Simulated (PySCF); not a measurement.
Gas-phase reaction: 3 SiHF3 + 4 H3SiOH = 2 SiF2(OH)2 + 5 SiH3F

Computed with PySCF (xtb for GFN2) and rigid-rotor harmonic-oscillator thermochemistry at 1 bar. † marks an energy on the PBE0/def2-TZVP geometry and frequencies; other levels use their own. MP2 and CCSD(T) freeze the core. All species are closed-shell singlets. B3LYP is the form with VWN-RPA correlation. No R ln 2 is added for the mirror-image form of SiF2(OH)2. H3SiOH, SiF2(OH)2: computed as isolated molecules; such fragments, hydroxides, amides, oligomers or adducts are transient or little studied in the gas. MP2 isn't extrapolated to the basis-set limit; its ΔH°(298 K) is -27.1 kJ in def2-SVP and -12.4 kJ in def2-TZVPP. CCSD(T) isn't extrapolated to the basis-set limit; its ΔH°(298 K) is -30.3 kJ in def2-SVP and -16.6 kJ in def2-TZVPP. The harmonic model lacks anharmonicity and excited electronic states, which grow with temperature; levels with a mode under 35 cm⁻¹ are left out. Internal rotation in H3SiOH, SiF2(OH)2 is treated as a harmonic vibration of one conformer, which makes the entropy rough.

| level | ΔE electronic, kJ | ΔH°(298 K), kJ | ΔS°(298 K), J/K | ΔG°(1800 K), kJ |
|---|---|---|---|---|
| B3LYP/def2-TZVP† | -17 | -19 | -22 | 17 |
| CCSD(T)/def2-SVP† | -28 | -30 | -22 | 6 |
| GFN2-xTB | -19 | -21 | -12 | -4 |
| HF/def2-TZVP† | -30 | -33 | -22 | 3 |
| MP2/def2-SVP† | -25 | -27 | -22 | 9 |
| PBE/def2-SVP | -17 | -19 | -14 | 3 |
| PBE0/def2-QZVP† | -15 | -17 | -22 | 19 |
| PBE0/def2-SVP† | -30 | -32 | -22 | 4 |
| r2SCAN/def2-TZVP† | -16 | -18 | -22 | 18 |
| LDA/def2-TZVP† | -13 | -15 | -22 | 21 |
ΔH° is lowest at HF/def2-TZVP† and highest at LDA/def2-TZVP†. No reference value is set beside these.
